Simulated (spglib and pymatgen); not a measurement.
Space group Pm-3m (No. 221); a = b = c = 6.1366 Å, α = β = γ = 90.00°

| atom | site | symmetry | x | y | z |
|---|---|---|---|---|---|
| La | 3c | 4/mm.m | 0.0000 | 0.5000 | 0.5000 |
| Ga | 1b | m-3m | 0.5000 | 0.5000 | 0.5000 |
| Br | 3d | 4/mm.m | 0.0000 | 0.0000 | 0.5000 |

In a 2×2×2 supercell of the conventional cell, repeated periodically, the La atom at (0.0000, 0.5000, 0.5000) of the first cell is removed; no atom relaxes.

Which space group has the crystal after this change?

Tetragonal, point group 4/mmm (order 16, from 48), Pearson symbol tP55. Geometry alone; nothing is said of energy. Sites in one of the equivalent settings:

Space group P4/mmm (No. 123); a = 12.2732 Å, b = 12.2732 Å, c = 12.2732 Å, α = 90.00°, β = 90.00°, γ = 90.00°

```csv
atom,site,symmetry,x,y,z
La,2f,mmm.,0.0000,0.5000,0.0000
La,1c,4/mmm,0.5000,0.5000,0.0000
La,1b,4/mmm,0.0000,0.0000,0.5000
La,2e,mmm.,0.0000,0.5000,0.5000
La,1d,4/mmm,0.5000,0.5000,0.5000
La,8s,.m.,0.0000,0.2500,0.2500
La,8t,.m.,0.2500,0.5000,0.2500
Ga,2g,4mm,0.0000,0.0000,0.2500
Ga,4i,2mm.,0.0000,0.5000,0.2500
Ga,2h,4mm,0.5000,0.5000,0.2500
Br,4l,m2m.,0.0000,0.2500,0.0000
Br,4n,m2m.,0.2500,0.5000,0.0000
Br,4m,m2m.,0.0000,0.2500,0.5000
Br,4o,m2m.,0.2500,0.5000,0.5000
Br,8r,..m,0.2500,0.2500,0.2500
```

The structure is the DFT-relaxed one (GGA, GGA+U or r2SCAN) of Materials Project entry mp-30207. (spglib and pymatgen; tolerance 0.01 Å.)
